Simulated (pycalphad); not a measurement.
An equivalent pycalphad script:

```python
from pycalphad import Database, equilibrium, calculate, variables as v
import numpy as np
db = Database('COST507.tdb')
comps = ['MG', 'AL', 'LI', 'CU', 'VA']
phases = ['AL12MG17', 'AL2LI3', 'AL4LI9', 'ALCULI_R', 'ALCULI_T1', 'ALCULI_T2', 'ALCULI_TB', 'ALCU_DELTA', 'ALCU_EPSILON', 'ALCU_ETA', 'ALCU_PRIME', 'ALCU_THETA', 'ALCU_ZETA', 'ALLI', 'ALLIMG_TAU', 'ALMG_BETA', 'ALMG_EPS', 'ALMG_GAMMA', 'BCC_A2', 'CUMG2', 'FCC_A1', 'GAMMA_D83', 'GAMMA_H', 'HCP_A3', 'LAVES_C15', 'LAVES_C36', 'LIQUID', 'QPHASE', 'SPHASE', 'TAU', 'VPHASE']
eq = equilibrium(db, comps, phases, {v.X('AL'): 0.0065, v.X('LI'): 0.0225, v.X('CU'): 0.0408, v.T: np.arange(1050, 349, -25), v.P: 101325, v.N: 1}, output=['HM', 'SM'])
```

Computed with pycalphad from the COST 507 light-alloy database (1999), at 1 atm. The data set is of 1999 and partly superseded. Not assessed as a whole: an extrapolation from subsystems, which can miss ternary compounds. Amounts are mole fractions of atoms. Kinetics are ignored, which matters at the lower temperatures.

Results at three of the temperatures:

```
T = 675.00 K, P = 101325 Pa, N = 1 mol of atoms
G = -28628 J/mol, H = 8741 J/mol, S = 55.36 J/(mol K)  (SER reference)
chemical potentials (J/mol): Mg -26770, Al -59142, Li -50794, Cu -53886
phase             fraction      x(Mg)      x(Al)      x(Li)      x(Cu)
HCP_A3              0.8908     0.9741   0.000464     0.0253    0.00019
CUMG2               0.0780     0.6667       none       none     0.3333
LAVES_C15           0.0311     0.3351     0.1954       none     0.4694
```

```
T = 625.00 K, P = 101325 Pa, N = 1 mol of atoms
G = -25915 J/mol, H = 7297 J/mol, S = 53.14 J/(mol K)  (SER reference)
chemical potentials (J/mol): Mg -24087, Al -55547, Li -46802, Cu -51343
phase             fraction      x(Mg)      x(Al)      x(Li)      x(Cu)
HCP_A3              0.8903     0.9743   0.000308     0.0253   9.14e-05
CUMG2               0.0784     0.6667       none       none     0.3333
LAVES_C15           0.0313     0.3344     0.1991       none     0.4665
```

```
T = 500.00 K, P = 101325 Pa, N = 1 mol of atoms
G = -19650 J/mol, H = 3811 J/mol, S = 46.92 J/(mol K)  (SER reference)
chemical potentials (J/mol): Mg -17896, Al -47178, Li -37372, Cu -45469
phase             fraction      x(Mg)      x(Al)      x(Li)      x(Cu)
HCP_A3              0.8893     0.9746   7.59e-05     0.0253   7.75e-06
CUMG2               0.0798     0.6667       none       none     0.3333
LAVES_C15           0.0310     0.3335     0.2078       none     0.4587
```

Changes of the phase set, refined by bisection:

| T (K) | phases above | phases below |
|---|---|---|
| 879.3 | LIQUID | HCP_A3 + LIQUID |
| 775.2 | HCP_A3 + LIQUID | HCP_A3 + LAVES_C15 + LIQUID |
| 757.1 | HCP_A3 + LAVES_C15 + LIQUID | CUMG2 + HCP_A3 + LAVES_C15 + LIQUID |
| 757.0 | CUMG2 + HCP_A3 + LAVES_C15 + LIQUID | CUMG2 + HCP_A3 + LAVES_C15 |

Database names, with the compositions (at.%) that they take in these runs: LAVES_C15: Cu 45-47 Mg 33 Al 19-22; CUMG2: Mg 67 Cu 33. HCP_A3 is hcp. An entry "none" or "no" means that the model of the phase leaves that element out.
